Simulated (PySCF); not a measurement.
Gas-phase reaction: 2 (CH3)2NH ⇌ 2 NH3 + C4H8 (cis-2-butene)

Energies from PySCF, thermal terms from the rigid-rotor harmonic-oscillator model, ideal gas at 1 bar. † marks an energy on the PBE0/def2-TZVP geometry and frequencies; other levels use their own. All species are closed-shell singlets.

| level | ΔH°(298 K), kJ |
|---|---|
| PBE/def2-SVP | (withheld) |
| PBE/def2-TZVP† | -47 |
| PBE0/def2-TZVP | (withheld) |
| LDA/def2-TZVP† | -11 |
| ωB97M-V/def2-TZVP† | -47 |
| ωB97X-V/def2-TZVP† | (withheld) |

What belongs in the gaps?


- PBE/def2-SVP, ΔH°(298 K), kJ: -8
- PBE0/def2-TZVP, ΔH°(298 K), kJ: -39
- ωB97X-V/def2-TZVP†, ΔH°(298 K), kJ: -32
